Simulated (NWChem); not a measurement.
|  | SMILES | formula | geometry optimised at |
|---|---|---|---|
| A | FC1COC1 | C3H5FO | PBE0/def2-SVP |
| B | [AlH2][OH] | AlH3O | PBE0/def2-SVP |
| C | C1=C[SiH2][SiH2]O1 | C2H6OSi2 | PBE0/def2-SVP |
| D | CB(C)Cl | C2H6BCl | PBE0/def2-SVP |

Q: Rank by vertical ionisation energy (ΔSCF), lowest first, as NWChem gives it at CAM-B3LYP/6-31+G*. Flexible species stand in one conformer each, which need not be the lowest.

A: C (8.93 eV), A (10.19 eV), D (10.74 eV), B (11.10 eV)
